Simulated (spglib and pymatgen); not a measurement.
Tb6Zn23: cubic, a = 12.5749 Å, b = 12.5749 Å, c = 12.5749 Å, α = 90.00°, β = 90.00°, γ = 90.00°.

### Question
Give the spacings of the planes (332) and (0 -1 3) and the angle between them.

### Answer
d(332) = 2.681 Å, d(0 -1 3) = 3.977 Å, angle between normals 78.3°; both lie in the zone [11 -9 -3].

### Question
Compute d for (-1 0 2) and (-2 3 0) and their interplanar angle.

### Answer
d(-1 0 2) = 5.624 Å, d(-2 3 0) = 3.488 Å, angle between normals 75.6°; both lie in the zone [-6 -4 -3].

### Question
Compute d for (201) and (230) and their interplanar angle.

### Answer
d(201) = 5.624 Å, d(230) = 3.488 Å, angle between normals 60.3°; both lie in the zone [-3 2 6].

The structure is the DFT-relaxed one (GGA, GGA+U or r2SCAN) of Materials Project entry mp-1193291. By spglib and pymatgen, symprec 0.01 Å.
